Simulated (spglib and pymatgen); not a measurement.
**Ag2CO3: a form to analyse**

```
Ag2CO3
1.0
    3.16809     0.00000     0.00000
    0.00000     9.65844     0.00000
   -0.33879     0.00000     4.90351
Ag C O
4 2 6
Direct
  0.23950   0.57102   0.20073
  0.76050   0.42898   0.79927
  0.76050   0.07102   0.79927
  0.23950   0.92898   0.20073
  0.80903   0.75000   0.71377
  0.19097   0.25000   0.28623
  0.28160   0.13456   0.40771
  0.71840   0.86544   0.59229
  0.71840   0.63456   0.59229
  0.28160   0.36544   0.40771
  0.99323   0.75000   0.95858
  0.00677   0.25000   0.04142
```

Problem. Compute the reciprocal basis b1, b2, b3 (a_i·b_j = 2π δ_ij).

Solution. rows in 1/Å:
```
1.9833  0.0000  0.1370
0.0000  0.6505  0.0000
0.0000  0.0000  1.2814
```

Zone volume 1.653 Å⁻³.

Problem. How many irreducible k-points remain of a Γ-centred 14×5×9 mesh, with time reversal?

Solution. 192 of 630.

The structure is the DFT-relaxed one (GGA, GGA+U or r2SCAN) of Materials Project entry mp-4691. (spglib and pymatgen; tolerance 0.01 Å.)
